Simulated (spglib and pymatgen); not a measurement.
Space group Cmmm (No. 65); a = 11.7137 Å, b = 11.9989 Å, c = 3.8626 Å, α = 90.00°, β = 90.00°, γ = 90.00°

```json
[
 {"atom": "Dy", "site": "4j", "symmetry": "m2m", "x": "0.5000", "y": "0.3119", "z": "0.5000"},
 {"atom": "Dy", "site": "4h", "symmetry": "2mm", "x": "0.1516", "y": "0.5000", "z": "0.5000"},
 {"atom": "Ni", "site": "4f", "symmetry": "..2/m", "x": "0.2500", "y": "0.2500", "z": "0.5000"},
 {"atom": "Ni", "site": "2a", "symmetry": "mmm", "x": "0.0000", "y": "0.0000", "z": "0.0000"},
 {"atom": "Ni", "site": "8p", "symmetry": "..m", "x": "0.1076", "y": "0.3234", "z": "0.0000"},
 {"atom": "Ni", "site": "8p", "symmetry": "..m", "x": "0.1830", "y": "0.1085", "z": "0.0000"},
 {"atom": "Ni", "site": "4h", "symmetry": "2mm", "x": "0.3763", "y": "0.5000", "z": "0.5000"},
 {"atom": "C", "site": "4i", "symmetry": "m2m", "x": "0.0000", "y": "0.4432", "z": "0.0000"},
 {"atom": "C", "site": "4e", "symmetry": "..2/m", "x": "0.2500", "y": "0.2500", "z": "0.0000"}
]
```

Do the factor-group analysis of the Γ-point phonons.

Point group mmm, 21 atoms in the primitive cell, 63 modes. Γ = 8Ag + 8B1g + 4B2g + 4B3g + 4Au + 9B1u + 13B2u + 13B3u. Acoustic: B1u + B2u + B3u. IR active: 8B1u + 12B2u + 12B3u. Raman active: 8Ag + 8B1g + 4B2g + 4B3g. Silent: 4Au. (Labels as in phonopy's character tables, standard setting.)

Structure: Materials Project mp-1190673, relaxed with DFT. Worked out with spglib and pymatgen to 0.01 Å.
